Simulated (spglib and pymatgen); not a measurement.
Space group P4₂/n, origin choice 1 (No. 86); a = b = 7.6954 Å, c = 3.9540 Å, α = β = γ = 90.00°

```json
[
 {"atom": "Ce", "site": "2a", "symmetry": "-4..", "x": "0.0000", "y": "0.0000", "z": "0.0000"},
 {"atom": "B", "site": "8g", "symmetry": "1", "x": "0.3416", "y": "0.2208", "z": "0.1085"},
 {"atom": "Ir", "site": "8g", "symmetry": "1", "x": "0.6085", "y": "0.1610", "z": "0.1098"}
]
```

### Question
List the strongest reflections for Cu Kα radiation (λ = 1.54184 Å).

### Answer
Simulated powder pattern, Cu Kα, λ = 1.54184 Å (kinematic, ideal powder, no thermal factors, no anomalous dispersion; the 30 strongest lines at most, above 1 %, up to 2θ = 90°):

```
2θ (°)  d (Å)  I/Imax (%)          hkl
------  -----  ----------  -----------
16.29   5.441          21        (110)
27.89   3.199          22        (111)
32.47   2.758         6.7        (201)
34.55   2.596         100  (121)+(211)
36.94   2.433          62  (310)+(130)
40.24   2.241          25        (221)
43.68   2.072          13  (131)+(311)
47.25   1.924         9.3        (400)
47.48   1.915          23        (102)
48.47   1.878          13  (321)+(231)
53.23   1.721          16  (240)+(420)
58.99   1.566          15        (302)
60.32   1.534         4.0  (312)+(132)
61.44   1.509         3.1  (510)+(150)
64.22   1.450         4.7  (232)+(322)
65.03   1.434          20  (431)+(501)
66.29   1.410         5.1        (151)
69.04   1.360         4.6        (440)
69.23   1.357          14  (412)+(142)
70.01   1.344         6.9  (251)+(521)
71.48   1.320         3.2  (350)+(530)
74.00   1.281         2.9        (113)
76.02   1.252         5.8  (531)+(351)
78.38   1.220         2.9        (601)
78.81   1.214          13  (342)+(502)
79.55   1.205         3.9  (161)+(611)
81.07   1.186         6.8        (223)
83.39   1.159         4.2  (133)+(313)
83.47   1.158         3.9  (252)+(522)
88.81   1.102         6.2  (631)+(361)
```

Structure: Materials Project mp-1190481, relaxed with DFT. (spglib and pymatgen; tolerance 0.01 Å.)
